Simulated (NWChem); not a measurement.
System: C2H5NOSi; SMILES C1=NC[SiH2]O1

```xyz
10

C      0.7871     1.1736     0.0000
N     -0.4584     1.4719     0.0000
C     -1.3237     0.2812     0.0000
Si    -0.0903    -1.1886     0.0000
O      1.2709    -0.1058     0.0000
H      1.5786     1.9448     0.0000
H     -1.9932     0.3013     0.8866
H     -1.9932     0.3013    -0.8866
H     -0.0334    -2.0465    -1.2296
H     -0.0334    -2.0465     1.2296
```
Atoms are numbered in this order, from 1.

Computed with NWChem. The geometry was optimised at PBE-D3(BJ)/def2-SVP. Level M06-2X/def2-SVP: energy and gradient on several grids; changes count from the extra-fine grid, which is no exact limit either.

| grid | size of the energy change (μHa) | largest change of a gradient component (μHa/bohr) | time, medium = 1 (rough) |
|---|---|---|---|
| xcoarse | 10000 | 5000 | about 1 |
| coarse | 400 | 600 | about 1 |
| medium | 40 | 300 | about 1 |
| fine | < 10 | 90 | about 1 |
| xfine | < 10 | < 30 | 2 |
